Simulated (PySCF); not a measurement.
Gas-phase reaction: TiCl₂(OH)₂ + 2 Cl₂ + TiO₂ ⇌ 2 TiOCl₂ + 2 HOCl

Method: PySCF energies plus ideal-gas RRHO corrections (1 bar). S°(298 K) at PBE0/def2-TZVP differs from the NASA 1993 table for TiOCl₂ (+10 J/mol/K); whether the harmonic model or the table's entry is off was not settled. † marks an energy on the PBE0/def2-TZVP geometry and frequencies; other levels use their own. CCSD(T) freezes the core. 6-31G* has spherical d functions here. All species are closed-shell singlets. B3LYP is the form with VWN-RPA correlation. TiCl₂(OH)₂: computed as isolated molecules; such fragments, hydroxides, amides, oligomers or adducts are transient or little studied in the gas. CCSD(T) isn't extrapolated to the basis-set limit. The harmonic model lacks anharmonicity and excited electronic states, which grow with temperature; levels with a mode under 35 cm⁻¹ are left out. Soft modes under 120 cm⁻¹ make the harmonic entropy rough for TiCl₂(OH)₂, TiOCl₂. Warning, large T1 diagnostic: TiCl₂(OH)₂, TiO₂, TiOCl₂ (CCSD(T)/def2-SVP†).

ΔH° and ΔS° at 298 K: B3LYP/def2-TZVP† 3 kJ, 49 J/K; BLYP/def2-TZVP† 18 kJ, 49 J/K; CCSD(T)/def2-SVP† -47 kJ, 49 J/K; HF/6-31G* -98 kJ, 37 J/K.

Problem. With the heat capacities included, give log10 K (1 bar) at 500, 800, 1200, 2000, 2500 K from B3LYP/def2-TZVP†, BLYP/def2-TZVP†, CCSD(T)/def2-SVP†, HF/6-31G*.

Solution. 
```
T (K)  B3LYP/def2-TZVP†  BLYP/def2-TZVP†  CCSD(T)/def2-SVP†  HF/6-31G*
-----  ----------------  ---------------  -----------------  ---------
500                 2.2              0.6                7.4       12.1
800                 2.1              1.1                5.3        8.0
1200                1.9              1.3                4.1        5.7
2000                1.7              1.3                3.0        3.7
2500                1.6              1.3                2.7        3.1
```
